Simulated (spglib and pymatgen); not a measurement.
Space group Pnma (No. 62); a = 6.782 Å, b = 3.929 Å, c = 7.982 Å, α = β = γ = 90.00°

```json
[
 {"atom": "Lu", "site": "4c", "symmetry": ".m.", "x": "0.0420", "y": "0.2500", "z": "0.3182"},
 {"atom": "Zn", "site": "4c", "symmetry": ".m.", "x": "0.1342", "y": "0.2500", "z": "0.9373"},
 {"atom": "Rh", "site": "4c", "symmetry": ".m.", "x": "0.2492", "y": "0.7500", "z": "0.1257"}
]
```

### Question
Do the factor-group analysis of the Γ-point phonons.

### Answer
Point group mmm, 12 atoms in the primitive cell, 36 modes. Γ = 6Ag + 3B1g + 6B2g + 3B3g + 3Au + 6B1u + 3B2u + 6B3u. Acoustic: B1u + B2u + B3u. IR active: 5B1u + 2B2u + 5B3u. Raman active: 6Ag + 3B1g + 6B2g + 3B3g. Silent: 3Au. (Labels as in phonopy's character tables, standard setting.)

Structure: Materials Project mp-1210650, relaxed with DFT. Worked out with spglib and pymatgen to 0.01 Å.
